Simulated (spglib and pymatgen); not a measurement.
Space group C2/m (No. 12); a = 5.6102 Å, b = 9.6629 Å, c = 5.5305 Å, α = γ = 90.00°, β = 110.40°

| atom | site | symmetry | x | y | z |
|---|---|---|---|---|---|
| Na | 4g | 2 | 0.0000 | 0.3324 | 0.0000 |
| Na | 4h | 2 | 0.5000 | 0.3231 | 0.5000 |
| Na | 2d | 2/m | 0.0000 | 0.5000 | 0.5000 |
| Os | 2a | 2/m | 0.0000 | 0.0000 | 0.0000 |
| O | 4i | m | 0.2028 | 0.0000 | 0.7943 |
| O | 8j | 1 | 0.2134 | 0.1416 | 0.2182 |

Question: List all atoms of the conventional cell.

Answer: 24 atoms, in fractional coordinates:

```
atom       x       y       z
----  ------  ------  ------
Na    0.0000  0.3324  0.0000
Na    0.0000  0.6676  0.0000
Na    0.5000  0.1676  0.0000
Na    0.5000  0.8324  0.0000
Na    0.0000  0.1769  0.5000
Na    0.0000  0.8231  0.5000
Na    0.5000  0.3231  0.5000
Na    0.5000  0.6769  0.5000
Na    0.0000  0.5000  0.5000
Na    0.5000  0.0000  0.5000
Os    0.0000  0.0000  0.0000
Os    0.5000  0.5000  0.0000
O     0.2028  0.0000  0.7943
O     0.2972  0.5000  0.2057
O     0.7028  0.5000  0.7943
O     0.7972  0.0000  0.2057
O     0.2134  0.1416  0.2182
O     0.2134  0.8584  0.2182
O     0.2866  0.3584  0.7818
O     0.2866  0.6416  0.7818
O     0.7134  0.3584  0.2182
O     0.7134  0.6416  0.2182
O     0.7866  0.1416  0.7818
O     0.7866  0.8584  0.7818
```

Coordinates from mp-20067 of the Materials Project (computed, not measured). Worked out with spglib and pymatgen to 0.01 Å.
